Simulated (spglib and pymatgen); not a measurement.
```yaml
crystal:
  lattice:
    - [-3.61721, 3.80998, 5.35633]
    - [3.61721, -3.80998, 5.35633]
    - [3.61721, 3.80998, -5.35633]
  atoms:
    - { symbol: Cs, position: [0.87156, 0.62156, 0.25000] }
    - { symbol: Cs, position: [0.12844, 0.37844, 0.75000] }
    - { symbol: V, position: [0.50000, 0.00000, 0.50000] }
    - { symbol: V, position: [0.00000, 0.00000, 0.00000] }
    - { symbol: Cu, position: [0.50000, 0.00000, 0.00000] }
    - { symbol: Cu, position: [0.50000, 0.50000, 0.50000] }
    - { symbol: F, position: [0.81232, 0.06232, 0.75000] }
    - { symbol: F, position: [0.18768, 0.93768, 0.25000] }
    - { symbol: F, position: [0.43369, 0.68369, 0.75000] }
    - { symbol: F, position: [0.56631, 0.31631, 0.25000] }
    - { symbol: F, position: [0.83172, 0.68531, 0.76057] }
    - { symbol: F, position: [0.16828, 0.31469, 0.23943] }
    - { symbol: F, position: [0.42474, 0.07115, 0.73943] }
    - { symbol: F, position: [0.57526, 0.92885, 0.26057] }
    - { symbol: F, position: [0.16828, 0.92885, 0.85359] }
    - { symbol: F, position: [0.83172, 0.07115, 0.14641] }
    - { symbol: F, position: [0.57526, 0.31469, 0.64641] }
    - { symbol: F, position: [0.42474, 0.68531, 0.35359] }
```

### Question
Compute the reciprocal basis b1, b2, b3 (a_i·b_j = 2π δ_ij).

### Answer
rows in 1/Å:
```
0.0000  0.8246  0.5865
0.8685  0.0000  0.5865
0.8685  0.8246  0.0000
```

Zone volume 0.8401 Å⁻³.

### Question
How many irreducible k-points remain of a Γ-centred 6×6×6 mesh, with time reversal?

### Answer
46 of 216.

Structure: Materials Project mp-1229021, relaxed with DFT. (spglib and pymatgen; tolerance 0.01 Å.)
